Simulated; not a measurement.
# BiBr (P-1): excitons and absorption by GW and BSE

How strongly are electron and hole bound in BiBr (P-1), and what does that do to ε₂?

Main program and level: unnamed code; G0W0 and the Bethe-Salpeter equation on LDA, plane waves, PAW.

## (1) The starting structure

The cell holds 16 atoms: 8 Bi and 8 Br. Cell: a = 4.250 Å, b = 7.323 Å, c = 19.895 Å, α = 90.2°, β = 96.1°, γ = 106.8°.

The cell and positions are those that the Materials Project relaxed with its own functionals (PBE, PBE+U or r2SCAN), kept fixed. Spin-orbit coupling is left out unless a step names it.

## (2) G0W0 for the gap opening

Now the one-shot GW correction: screening in the RPA, then the self-energy of the levels asked for. This step takes hard PAW files.

This step: G0W0 on LDA, plane waves, PAW.

Contents of input.yaml:

```yaml
crystal:
  lattice:
    - [4.2504327707, 0.0, 0.0]
    - [-2.1208584987, 7.0090074324, 0.0]
    - [-2.1125146489, -0.6960063058, 19.7704046446]
  atoms:
    - { symbol: Bi, position: [0.17554725, 0.34800729, 0.00344024] }
    - { symbol: Bi, position: [0.82445275, 0.65199271, 0.99655976] }
    - { symbol: Bi, position: [0.67197691, 0.84734533, 0.49683472] }
    - { symbol: Bi, position: [0.05701877, 0.26624768, 0.85048388] }
    - { symbol: Bi, position: [0.94298123, 0.73375232, 0.14951612] }
    - { symbol: Bi, position: [0.32802309, 0.15265467, 0.50316528] }
    - { symbol: Bi, position: [0.72333676, 0.80208322, 0.65026118] }
    - { symbol: Bi, position: [0.27666324, 0.19791678, 0.34973882] }
    - { symbol: Br, position: [0.32600415, 0.46646631, 0.18428223] }
    - { symbol: Br, position: [0.07144875, 0.52433708, 0.6225725] }
    - { symbol: Br, position: [0.55952343, 0.00147823, 0.11579212] }
    - { symbol: Br, position: [0.44047657, 0.99852177, 0.88420788] }
    - { symbol: Br, position: [0.92855125, 0.47566292, 0.3774275] }
    - { symbol: Br, position: [0.37755265, 0.07719005, 0.68432542] }
    - { symbol: Br, position: [0.62244735, 0.92280995, 0.31567458] }
    - { symbol: Br, position: [0.67399585, 0.53353369, 0.81571777] }
kpoints:
  mp_grid: { grid: [6, 4, 2] }
hamiltonian:
  xc: lda
  pseudopotentials: { kind: paw, source: dft }
scf:
  occupations: { method: fixed }
gw:
  n_empty_bands: 783
  ecut_chi: 70.0
  qp_bands: [v4, c4]
  qp_kpoints: band_edges
  screening: { model: contour_deformation }
```

On the command line:

```sh
$ dft run input.yaml --threads 16 --pin off --max-ram 82944MiB --backend cuda --events-out ev --progress --plain --runs-dir out --devices 1 --max-vram 78GiB
```

Numbers of over 12 decimals in the logs are rounded to 6 here.

What it wrote:

```text
GPUs: using 1 of 1 available (devices: 1).
Engine: dft, aarch64-unknown-linux-gnu
Pseudopotentials: kind: paw
Pseudopotential: Bi, paw, valence charge 23, recommended cutoff 500 eV (normal), Bi.paw
Pseudopotential: Br, paw, valence charge 17, recommended cutoff 680 eV (normal), Br.paw
Functional definition: SPW92
  exchange = slater_x
  correlation = pw_c
concurrent solve slots: 14 of 16 are kept, ahead of what memory takes: no pass of the eigensolver takes more rounds on 14
[...]
Crystal: 16 atoms, lattice volume = 588.986 Å³
Basis set: ecut = 680 eV, 23633 PW (Γ)
Bands: 192, of which v1, the nominal top of the filled ones, is band 160 counted from 1 (159 counted from 0)
Symmetry: 2 space group operations
Space group: P-1 (ITA 2), of the structure as read, at distance tolerance 8.4e-5 Å
k-points: 28 of 48
Non-local potential: Bi, projectors of the file, l = 0: 3, l = 1: 3, l = 2: 3, l = 3: 2
Non-local potential: Br, projectors of the file, l = 0: 2, l = 1: 2, l = 2: 3, l = 3: 1
PAW form: soft (Blöchl's): semilocal exchange-correlation on the pseudo side does not see the compensation charge
PAW frozen core: Bi, regenerated for the run's functional, and the local potential with it (the file was generated under x = pbe(κ = 0.804, μ = 0.219515), c = pbe(β = 0.066725))
PAW frozen core: Br, regenerated for the run's functional, and the local potential with it (the file was generated under x = pbe(κ = 0.804, μ = 0.219515), c = pbe(β = 0.066725))
PAW one-centre angular grid: Bi, 590 points (default); XC on 64 Gauss nodes
PAW one-centre angular grid: Br, 590 points (default); XC on 64 Gauss nodes
[...]
11   160      6.4522   -14.7241     0.9589   -13.6542  0.7315     6.3406     6.3413  root
    11   161      8.2105    -9.9333    -3.1841   -13.7297  0.7391     8.8410     8.8229  root
    11   162      8.2576   -10.1017    -3.2409   -13.9747  0.7368     8.9085     8.8898  root
    11   163      8.3163   -10.0289    -3.3354   -14.0044  0.7328     8.9743     8.9564  root
[...]
20   161      8.0605    -9.1028    -3.1326   -12.7631  0.7520     8.6435     8.5882  root ?
    20   162      8.1663    -9.2708    -3.1439   -12.9413  0.7484     8.7472     8.6929  root ?
    20   163      8.3437    -9.5163    -3.1608   -13.2541  0.7443     8.9408     8.9207  root ?
[...]
21   161      8.0794    -9.1247    -3.1326   -12.7830  0.7508     8.6591     8.6051  root ?
    21   162      8.1518    -9.3490    -3.1520   -13.0315  0.7490     8.7407     8.6823  root ?
[...]
26   157      5.5690   -14.8124     1.3617   -13.2710  0.7160     5.3868     5.3892  root *
    26   158      5.6158   -14.9687     1.3222   -13.4919  0.7177     5.4595     5.4612  root *
    26   159      5.6706   -15.2623     1.4194   -13.6578  0.7201     5.4830     5.4854  root *
    26   160      5.8409   -15.3881     1.3293   -13.8908  0.7248     5.6712     5.6730  root *
    26   161      8.4666    -9.3855    -3.2596   -13.2510  0.7445     9.0901     9.0725  root *
    26   162      8.7212    -9.5491    -3.3563   -13.5293  0.7369     9.3608     9.3450  root *
    26   163      8.7879    -9.6961    -3.4202   -13.7694  0.7343     9.4577     9.4410  root *
    26   164      8.9012    -9.9602    -3.4510   -14.0738  0.7312     9.5813     9.5636  root *
[...]
27   161      8.5236    -9.4174    -3.3056   -13.3458  0.7427     9.1617     9.1465  root
    27   162      8.6040    -9.5374    -3.2822   -13.4284  0.7410     9.2291     9.2129  root
    27   163      8.8174    -9.7063    -3.4217   -13.7802  0.7342     9.4862     9.4696  root
    27   164      8.9400    -9.9916    -3.4903   -14.1530  0.7283     9.6286     9.6111  root
[key lines of the parts left out:]
SCF converged after 12 iterations
```

Run time: 7.1 min. Hardware: 1 × NVIDIA GB200 (shared by 2 runs) with 16 threads of Arm Neoverse V2, shared host; peak memory 17 GiB; 17 min of CPU time.

The column dr2 measures how far the density is from self-consistency, as an energy; F and HF (Harris–Foulkes) agree once it is small.

This step gave:

| Property | Result |
| --- | --- |
| bands summed | 943 |
| RPA ε∞ on this mesh (eigenvalues) | 6.828, 9.105, 13.82 |
| plane waves in the screening matrix | 767 |
| q-points in the mesh | 48 |
| G0W0 gap on the mesh | 1.156 eV |
| k of the valence top | 0, -0.5, -0.5 |
| k of the conduction bottom | 0, -0.5, -0.5 |
| starting gap on the mesh | 0.5536 eV |
| Z at the valence top | 0.7340 |
| Z at the conduction bottom | 0.7541 |
| least direct G0W0 gap on the computed points | 1.156 eV |

The gap on the mesh goes from 0.55 eV to 1.16 eV, a correction of +0.60 eV. The program marks an edge row as in doubt. Between the two edge states, bare exchange in place of the xc potential would open the gap by 4.37 eV, and correlation takes back 3.77 eV.

The least gap on the mesh changes by +0.603 eV; this is taken as a rigid shift (scissors) of the empty bands in the next step. The G0W0 run used hard PAW files, the next step default PAW.

## (3) Excitons and spectrum

Optical absorption needs the electron-hole interaction, solved here in a basis of vertical transitions on the mesh. The screening is rebuilt for this mesh, statically, with 956 empty bands and 150 eV, which need not match the G0W0 run that gave the shift.

This step: Bethe-Salpeter equation with static RPA screening on LDA, plane waves, PAW.

Edit input.yaml of step 2 so:

```diff
@@ -26,3 +26,2 @@
   xc: lda
-  pseudopotentials: { kind: paw, source: dft }
 scf:
@@ -30,6 +29,14 @@
 gw:
-  n_empty_bands: 783
-  ecut_chi: 70.0
-  qp_bands: [v4, c4]
-  qp_kpoints: band_edges
-  screening: { model: contour_deformation }
+  n_empty_bands: 956
+  ecut_chi: 150
+  qp_bands: [v1, c1]
+  qp_kpoints: []
+  bse:
+    transition_bands: [v23, c9]
+    qp_source: scissors
+    spin: both
+    broadening: 0.15
+    e_max: 5
+    de: 0.05
+    n_excitons: 12
+    scissors: 0.603
```

What it wrote:

```text
GPUs: using 1 of 1 available (devices: 1).
[...]
Crystal: 16 atoms, lattice volume = 588.986 Å³
Basis set: ecut = 420 eV, 11511 PW (Γ)
Bands: 106, of which v1, the nominal top of the filled ones, is band 88 counted from 1 (87 counted from 0)
[... 1 set-up line left out ...]
[...]
k-points: 28 of 48
[...]
SCF iter   1: F=—  HF=-118244.089380 eV  |F-HF|=—  |Δ(HF+E_count)|=         —  Δρ=3.60e-3  dr2=5.97e-2  ethr=1.77e-3  ⟨swp⟩=5.5  Hψ=10135  notcnv=0  defer=407
[...]
SCF iter   8: F=-118244.077283 eV  HF=-118244.077283 eV  |F-HF|=1.97e-8  |Δ(HF+E_count)|=   3.22e-8  Δρ=1.17e-6  dr2=2.93e-8  ethr=5.68e-11  ⟨swp⟩=15.2  Hψ=14498  notcnv=0
SCF 1 converged in 8 iterations: F = -118244.077283 eV  dr2 = 2.93e-8
[...]
NSCF: frozen V_eff on 28 k-points
the band table was solved once the SCF had ended and its energy, with any forces and stress, was formed, with the checks that follow a solve (12868 applications of the Hamiltonian). They found nothing against the state; the energy, forces and stress were not computed again (output.eigenvalues in the input reference)
[...]
G₀W₀ screening: q 1/28
[... further progress lines ...]
BSE kernel: spin channel 1/2
BSE solve: spin channel 1/2
BSE kernel: spin channel 2/2
BSE solve: spin channel 2/2
SCF converged after 8 iterations
Free energy (F): -118244.077283 eV
[...]
Internal energy: -118244.077283 eV  (E = F + TS)
E sigma→0 (E₀):  -118244.077283 eV
Fermi energy:    5.063438 eV
[...]
--- Band table (eV; the first three rows and the last of 28) ---
[...]
--- G₀W₀: static screening alone, 48 q-points, 956 empty bands' worth ---
  eigenvalues of the whole cell's RPA ε∞ on this k-mesh (on a slab, of 1 + 4πα/V) = 6.8192, 9.1231, 13.7457; static W/v taken at q = 0 is 0.090478
  no quasiparticle row is asked (gw.qp_kpoints: []): no self-energy is formed
--- BSE, the full Hamiltonian: transition bands 66..97 (1-based), QP source scissors Δ = 0.6030 eV, η = 0.1500 eV ---
  direct gap over the transition bands E_g = 1.1541 eV
  independent-particle ε₂ (isotropic): the first peak in photon energy that reaches 0.5 of the largest value on the photon grid stands at 1.3000 eV
  singlet: D = 9936 transitions (at most N_k N_v N_c = 48·23·9), matrices of 789.80 MB by symmetry, their asymmetry as assembled 2.11e-18
    solver: dense (9936 poles)
    ε₂ (isotropic): the first peak in photon energy that reaches 0.5 of the largest value on the photon grid stands at 1.1000 eV
    lowest excitons Ω (binding E_g − Ω): Ω1 = 1.0172 eV (0.1369 eV) Ω2 = 1.0310 eV (0.1231 eV) Ω3 = 1.0749 eV (0.0792 eV)
  triplet (exchange-off; dark — its exciton energies are the physical product): D = 9936 transitions (at most N_k N_v N_c = 48·23·9), matrices of 789.80 MB by symmetry, their asymmetry as assembled 1.85e-18
    solver: dense (9936 poles)
[...]
```

Wall time 3.9 min (1 × NVIDIA GB200 (shared by 2 runs) with 16 threads); peak memory 17 GiB.

This step gave:

| Property | Result |
| --- | --- |
| RPA ε∞ on this mesh (eigenvalues) | 6.819, 9.123, 13.75 |
| lowest singlet exciton | 1.017 eV |
| binding of the lowest state below the direct gap | 0.1369 eV |
| first strong exciton (over a fiftieth of the strongest listed) | 1.017 eV |
| direct gap of the transition levels | 1.154 eV |
| transitions in the window | 9936 |
| lowest triplet exciton | 1.002 eV |
| triplet binding | 0.1517 eV |

The binding is 0.93 times the screened Coulomb term of one mesh cell (0.15 eV), so it is not shown settled. The estimate is rough where screening is anisotropic.

The lowest singlet stands at 1.017 eV, 0.137 eV under the least direct gap on its mesh.

Singlet. Lines of the exciton spectrum (strongest = 100):

```csv
position (eV),label,"weight, relative"
1.017,binding 0.137 eV,69
1.031,binding 0.123 eV,19
1.075,binding 0.079 eV,11
1.099,binding 0.055 eV,100
1.127,binding 0.027 eV,81
1.128,binding 0.026 eV,8.9
1.148,binding 0.006 eV,0.0
1.165,0.011 eV above the gap,0.3
1.170,0.016 eV above the gap,0.0
1.172,0.018 eV above the gap,0.4
1.181,0.027 eV above the gap,1.6
1.228,0.074 eV above the gap,0.0
```

Labels count from the least direct gap. A state built on deeper or higher bands can be bound though it lies near or above that gap.

The ε₂ has structure finer than the step of the table below, so its rows give means over 0.25 eV, whole bins alone (the curve runs from 0 to 5 eV). Peaks (eV: height): BSE xx 1.100: 11.9, 3.650: 17.3; BSE yy 1.050: 6.30, 4.650: 5.65; BSE zz 4.000: 6.78; no interaction, no local fields xx 1.350: 9.75, 2.850: 9.24, 4.200: 12.9; no interaction, no local fields yy 1.250: 6.44, 4.200: 10.3, 4.850: 9.74.

Lorentzian half-width 0.15 eV; transition window only. Limits: finite bands, cutoff and mesh; no spin-orbit coupling; exciton not shown settled in the k mesh. Table of ε₂ by photon energy; means over each step:

```csv
photon energy (eV),BSE xx,BSE yy,BSE zz,"no interaction, no local fields xx","no interaction, no local fields yy","no interaction, no local fields zz"
0.25,0.266,0.175,0.0413,0.143,0.120,0.0489
0.50,0.712,0.503,0.0945,0.345,0.304,0.107
0.75,2.04,1.70,0.196,0.760,0.746,0.196
1.00,7.90,5.25,0.478,2.17,2.64,0.410
1.25,7.46,2.90,0.683,7.55,5.58,0.715
1.50,2.89,1.82,1.30,5.74,2.72,1.19
1.75,2.57,1.46,1.79,3.16,1.96,2.40
2.00,2.93,1.28,1.88,2.93,1.46,2.70
2.25,5.82,1.85,2.95,2.51,1.63,3.72
2.50,9.29,2.44,4.32,4.57,2.84,6.61
2.75,9.07,3.07,4.41,8.08,4.11,8.31
3.00,8.98,3.13,5.09,8.50,4.87,9.22
3.25,12.1,3.14,6.44,7.00,5.19,10.9
3.50,15.0,3.62,6.41,6.94,5.71,9.80
3.75,15.7,4.03,6.20,8.08,7.07,7.77
4.00,10.9,5.02,6.64,11.6,8.72,6.62
4.25,8.44,4.95,5.71,12.4,9.90,5.21
4.50,6.32,5.29,4.40,11.0,8.21,3.81
4.75,3.88,5.43,3.55,11.6,9.10,3.18
```

## (4) Results

| Quantity | Value |
| --- | --- |
| direct gap of the transition levels | 1.154 eV |
| lowest singlet exciton | 1.017 eV (not shown settled in the k mesh) |
| binding of the lowest state below the direct gap | 0.137 eV (not shown settled in the k mesh) |
| first strong exciton (over a fiftieth of the strongest listed) | 1.017 eV (not shown settled in the k mesh) |
| lowest triplet exciton | 1.002 eV (not shown settled in the k mesh) |
| BSE settings | 6×4×2 mesh, bands v23 to c9, scissors 0.603 eV, screening to 150 eV, broadening 0.15 eV |
| known limits | not at the basis limit; no spin-orbit coupling |

**Reading.** The lowest singlet lies at 1.017 eV, 0.137 eV below the direct gap of 1.154 eV and is bright. The lowest triplet lies 15 meV below the lowest singlet; electron-hole exchange lifts the singlet. Averaged over the axes and within the window, the tallest peak of ε₂ lies at 4.2 eV without the electron-hole interaction and at 3.6 eV with it (not always the same feature), and its height goes from 9.7 to 9.1; the share of the area under ε₂ that lies below the direct gap goes from 3 % (broadening alone) to 9 %. One cell of this mesh carries a screened Coulomb term of about 0.15 eV (Madelung constant of a cube times e² over ε∞ and the supercell's size, a rough estimate for this lattice), and the binding is 0.93 times that, so much of it may be the mesh's own, and it is not shown settled. A rigid shift treats all transitions alike. In the G0W0 table the openings from the upper filled bands to the empty bands at the same k run from +0.59 to +0.91 eV (median +0.77), where the shift is +0.60 eV, so peaks stand off by such differences. Screening is static and electronic alone, with no phonons, and the spectrum holds only transitions inside the band window. Where an edge is built on 6p states of lead, bismuth or thallium, scalar-relativistic gaps usually stand too wide, by a few tenths to over one eV. The many-body steps are scalar-relativistic: spin-orbit coupling is not in them. The program marks a band-edge row as in doubt, so the gap is less sure than its digits.

[Paths, hosts, dates, memory and timing lines, banners, echoed tables and standing remarks are left out of the program output.]

[Logs are printed without paths, hosts, clocks, repeated set-up lines and the standing remarks that a program may print on its own settings, such as how far it seeks lower states.]

[Runs of the session that timed out or met a known fault of the program may be left out.]

[Cells called generated may have been cut or substituted from an entry of the Crystallography Open Database or the Materials Project.]

[Hosts, paths, dates, database ids (printed as entryN), source tags and the programs' standing remarks are cut or masked in the printed files.]
